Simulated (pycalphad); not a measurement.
All values are pycalphad results on the COST 507 light-alloy database (1999) (1 atm), not direct measurements. These are 1990s assessments: newer ones move some temperatures and phases. Phase fractions are per mole of atoms.

Q: Give the equilibrium state of Ta-17.7Al (at.%) at 1077 °C.

A: SIGMA, fraction 0.616, with 26.8 Al at.%; BCC_A2, fraction 0.384, with 3.1 Al at.%.

Q: Give the equilibrium state of Ta-17.7Al (at.%) at 2227 °C.

A: 
```
T = 2500.00 K, P = 101325 Pa, N = 1 mol of atoms
G = -194770 J/mol, H = 64623 J/mol, S = 103.76 J/(mol K)  (SER reference)
chemical potentials (J/mol): Ta -189248, Al -220445
phase             fraction      x(Ta)      x(Al)
BCC_A2              0.5495     0.9306     0.0694
LIQUID              0.4505     0.6917     0.3083
```

Database names, with the compositions (at.%) that they take in these runs: SIGMA: Ta 72 Al 27. BCC_A2 is bcc.
